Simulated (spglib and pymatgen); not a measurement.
Film: NaSe, P6₃/mmc (No. 194), a = b = 4.6485 Å, c = 10.7614 Å, α = β = 90.00°, γ = 120.00°.

Substrate: InP, F-43m (No. 216), a = b = c = 5.9039 Å, α = β = γ = 90.00°; face (111).

How well do low-index faces of NaSe match InP (111)? Give a small common cell within about 3 % in length and 1 % in angle.

This is not unique; one that fits is lattice matching after Zur and McGill, cells up to 250 Å², about 3 % in length and 1 % in angle, strain as put on the film; geometry alone, chemistry at the interface ignored.

| film face | film meshes | substrate meshes | area (Å²) | side 1 (Å) | side 2 (Å) | angle (°) | strain 1 (%) | strain 2 (%) |
|---|---|---|---|---|---|---|---|---|
| (001) | 7 | 9 | 135.8 | 12.52 | 12.52 | 60.0 | +1.8 | +1.8 |
| (100) | 4 | 14 | 211.3 | 11.05 | 19.13 | 90.0 | +2.6 | +2.9 |
| (110) | none | – | – | – | – | – | – | – |
| (101) | none | – | – | – | – | – | – | – |

InP: Coordinates from mp-20351 of the Materials Project (computed, not measured).

The structure is the DFT-relaxed one (GGA, GGA+U or r2SCAN) of Materials Project entry mp-15668. Worked out with spglib and pymatgen to 0.01 Å.
